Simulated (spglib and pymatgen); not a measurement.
**LiMnPO4 in Pnma**

Space group Pnma (No. 62); a = 10.594 Å, b = 6.179 Å, c = 4.792 Å, α = β = γ = 90.00°

```
atom  site  symmetry       x       y       z
----  ----  --------  ------  ------  ------
Li      4a        -1  0.0000  0.0000  0.0000
Mn      4c       .m.  0.2188  0.7500  0.4725
P       4c       .m.  0.0921  0.2500  0.4105
O       4c       .m.  0.0966  0.2500  0.7314
O       4c       .m.  0.4556  0.2500  0.2100
O       8d         1  0.1611  0.0495  0.2775
```

**Question.** Do the factor-group analysis of the Γ-point phonons.

**Answer.** Point group mmm, 28 atoms in the primitive cell, 84 modes. Γ = 11Ag + 7B1g + 11B2g + 7B3g + 10Au + 14B1u + 10B2u + 14B3u. Acoustic: B1u + B2u + B3u. IR active: 13B1u + 9B2u + 13B3u. Raman active: 11Ag + 7B1g + 11B2g + 7B3g. Silent: 10Au. (Labels as in phonopy's character tables, standard setting.)

Structure: Materials Project mp-18997, relaxed with DFT. Worked out with spglib and pymatgen to 0.01 Å.
